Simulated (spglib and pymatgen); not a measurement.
Data:

```xyz
29
Lattice="-4.4233 4.4233 4.4233 4.4233 -4.4233 4.4233 4.4233 4.4233 -4.4233" Properties=species:S:1:pos:R:3 pbc="T T T"
Fe     0.0000     0.0000     0.0000
Fe     1.2137    -1.2137     4.7928
Fe     3.2097     3.2097    -0.3694
Fe    -1.2137     1.2137     4.7928
Fe     1.2137     1.2137     4.0539
Fe     4.7928     1.2137    -1.2137
Fe    -0.3694     3.2097     3.2097
Fe     4.7928    -1.2137     1.2137
Fe     4.0539     1.2137     1.2137
Fe    -1.2137     4.7928     1.2137
Fe     3.2097    -0.3694     3.2097
Fe     1.2137     4.7928    -1.2137
Fe     1.2137     4.0539     1.2137
Fe    -0.8250     0.8250     2.4975
Fe     0.8250     0.8250     6.3492
Fe     0.8250    -0.8250     2.4975
Fe     3.5983     3.5983     1.9258
Fe     2.4975    -0.8250     0.8250
Fe     6.3492     0.8250     0.8250
Fe     2.4975     0.8250    -0.8250
Fe     1.9258     3.5983     3.5983
Fe     0.8250     2.4975    -0.8250
Fe     0.8250     6.3492     0.8250
Fe    -0.8250     2.4975     0.8250
Fe     3.5983     1.9258     3.5983
Mo     6.0433     2.8033     2.8033
Mo     7.2267    -1.6200     1.6200
Mo    -1.6200     1.6200     7.2267
Mo     1.6200     1.6200     1.6200
```

Find the space group, the conventional cell and the occupied Wyckoff positions.

Cubic, point group -43m, Pearson symbol cI58; the primitive cell holds 29 atoms. Sites, in one of the equivalent choices of origin:

Space group I-43m (No. 217); a = b = c = 8.847 Å, α = β = γ = 90.00°

| atom | site | symmetry | x | y | z |
|---|---|---|---|---|---|
| Fe | 2a | -43m | 0.0000 | 0.0000 | 0.0000 |
| Fe | 24g | ..m | 0.1372 | 0.1372 | 0.4582 |
| Fe | 24g | ..m | 0.0933 | 0.0933 | 0.7177 |
| Mo | 8c | .3m | 0.1831 | 0.1831 | 0.1831 |

The structure is the DFT-relaxed one (GGA, GGA+U or r2SCAN) of Materials Project entry mp-1193426. Analysis: spglib and pymatgen, 0.01 Å.
